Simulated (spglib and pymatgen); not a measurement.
## Na3Fe(SO4)3 in R-3

Space group R-3, hexagonal axes (No. 148); a = b = 13.715 Å, c = 9.230 Å, α = β = 90.00°, γ = 120.00°

```
atom  site  symmetry       x       y       z
----  ----  --------  ------  ------  ------
Na     18f         1  0.0744  0.3000  0.1586
Fe      3a       -3.  0.0000  0.0000  0.0000
Fe      3b       -3.  0.0000  0.0000  0.5000
S      18f         1  0.1882  0.1609  0.2602
O      18f         1  0.1020  0.1345  0.3778
O      18f         1  0.2535  0.1052  0.2877
O      18f         1  0.4114  0.0484  0.0800
O      18f         1  0.1264  0.1226  0.1171
```

Q: Which tensor components does the point group allow?

A: 
```
Quantity                                                                                                              Value
------------------------  -------------------------------------------------------------------------------------------------
Point group                                                                                                              -3
Centre of inversion                                                                                                     yes
Chiral (Sohncke) group                                                                                                   no
Spontaneous polarisation                                                                                          forbidden
Dielectric tensor                                                                     2 independent; non-zero ε11, ε22, ε33
Piezoelectric tensor                                                                                               all zero
Elastic tensor            7 independent; non-zero C11, C12, C13, C14, C15, C22, C23, C24, C25, C33, C44, C46, C55, C56, C66
```

(Cartesian frame: a along x, b in the xy plane; Voigt indices.)

Coordinates from mp-1196866 of the Materials Project (computed, not measured). Analysis: spglib and pymatgen, 0.01 Å.
